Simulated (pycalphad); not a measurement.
**Effect of Al content in Mg-Li-Al-Cu**

Source of the numbers: pycalphad with the COST 507 light-alloy database (1999); pressure 1 atm. These are 1990s assessments: newer ones move some temperatures and phases. The system is extrapolated from its subsystems; higher-order compounds may be missing. Phase fractions are per mole of atoms.

| alloy | liquidus (°C) | first solid | solidus (°C) | phases at 377 °C |
|---|---|---|---|---|
| Mg-8.77Li-0.26Al-15.6Cu (at.%) | 509 | CUMG2 | 498 | HCP_A3 0.54, CUMG2 0.45, LAVES_C15 0.01 |
| Mg-8.77Li-0.38Al-15.6Cu (at.%) | 508 | CUMG2 | 498 | HCP_A3 0.54, CUMG2 0.44, LAVES_C15 0.02 |
| Mg-8.77Li-0.51Al-15.6Cu (at.%) | 507 | CUMG2 | 498 | HCP_A3 0.54, CUMG2 0.43, LAVES_C15 0.03 |
| Mg-8.77Li-0.77Al-15.6Cu (at.%) | 505 | CUMG2 | 498 | HCP_A3 0.55, CUMG2 0.41, LAVES_C15 0.04 |
| Mg-8.77Li-1.53Al-15.6Cu (at.%) | 539 | LAVES_C15 | 497 | HCP_A3 0.57, CUMG2 0.35, LAVES_C15 0.08 |
| Mg-8.77Li-2.04Al-15.6Cu (at.%) | 554 | LAVES_C15 | 497 | HCP_A3 0.58, CUMG2 0.31, LAVES_C15 0.11 |

Database names, with the compositions (at.%) that they take in these runs: CUMG2: Mg 67 Cu 33; LAVES_C15: Cu 46-50 Mg 33 Al 16-21. HCP_A3 is hcp.
